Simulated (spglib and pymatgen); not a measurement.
Simulated powder pattern, Cu Kα1, λ = 1.54056 Å (kinematic, ideal powder, no thermal factors, no anomalous dispersion; the 14 strongest lines at most, above 1 %, up to 2θ = 90°):

```tsv
2θ (°)	I/Imax (%)
18.67	20
23.73	20
24.32	43
30.25	100
30.48	98
31.20	22
36.20	22
36.26	22
48.56	16
51.53	24
53.13	18
53.23	17
53.53	22
61.40	16
```

Which structure gives this pattern?
A) Zr(MoO4)2, P-3m1 (No. 164), a = b = 5.8798 Å, c = 6.0120 Å, α = β = 90.00°, γ = 120.00°
B) MnMoO4, P2/c (No. 13), a = 4.7490 Å, b = 5.7295 Å, c = 4.9515 Å, α = γ = 90.00°, β = 90.59°
C) Li2MnO2, P-3m1 (No. 164), a = b = 3.1735 Å, c = 5.2335 Å, α = β = 90.00°, γ = 120.00°
D) LiMnO2, Pmmn, origin choice 1 (No. 59), a = 2.8068 Å, b = 4.6030 Å, c = 5.7018 Å, α = β = γ = 90.00°

B, MnMoO4, P2/c (No. 13), a = 4.7490 Å, b = 5.7295 Å, c = 4.9515 Å, α = γ = 90.00°, β = 90.59°

Other candidates: Li2MnO2, DFT-relaxed, Materials Project mp-19279; LiMnO2, DFT-relaxed, Materials Project mp-18767; Zr(MoO4)2, DFT-relaxed, Materials Project mp-510456.

Structure: Materials Project mp-19455, relaxed with DFT. Worked out with spglib and pymatgen to 0.01 Å.
